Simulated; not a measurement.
System: H2Al, doublet: symmetric bend, bond length relaxed. Scanned: H-Al-H angle. Other coordinates (Al-H bond length) were minimised at B3LYP/def2-TZVP.

Method: full CI/cc-pVTZ, frozen core.

Scanned values (°): 170.38, 164.44, 157.94, 148.96, 140.08, 132.73, 124.68, 117.96, 107.91, 99.29, 91.23, 85.46, 74.24, 69.06, 60.

Problem. At which scan points does the profile have its minima and maxima, and how high do they lie?

Solution. Lower than their neighbours: 117.96° (0.0 kJ/mol). Higher than their neighbours: 170.38° (83.2 kJ/mol, end of the scan), 60° (169.1 kJ/mol, end of the scan). The whole profile spans 169.1 kJ/mol.

The scan ran from 180.0 to 60.0; beyond the range shown the relaxed coordinates jump or full CI changes its symmetry label.
